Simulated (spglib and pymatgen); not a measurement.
An unreduced description of a crystal follows.

```
CELL_PARAMETERS angstrom
     -4.77959     0.00000     0.00000
      0.00000    -5.75626     0.00000
      4.77959    -5.75626     3.58090
ATOMIC_POSITIONS crystal
  Fe 0.70508 0.46971 0.03495
  Fe 0.70508 0.46971 0.53495
  Se 0.91834 0.09994 0.53495
  Se 0.91834 0.83948 0.03495
  Se 0.49182 0.83948 0.53495
  Se 0.49182 0.09994 0.03495
```

### Question
What is the symmetry of this crystal? Give space group, standard cell and sites.

### Answer
Orthorhombic, point group mmm, Pearson symbol oP6; the primitive cell holds 6 atoms. Sites, in one of the equivalent choices of origin:

Space group Pnnm (No. 58); a = 4.7796 Å, b = 5.7563 Å, c = 3.5809 Å, α = β = γ = 90.00°

```tsv
atom	site	symmetry	x	y	z
Fe	2a	..2/m	0.0000	0.0000	0.0000
Se	4g	..m	0.2133	0.3698	0.0000
```

Structure: Materials Project mp-760, relaxed with DFT. By spglib and pymatgen, symprec 0.01 Å.
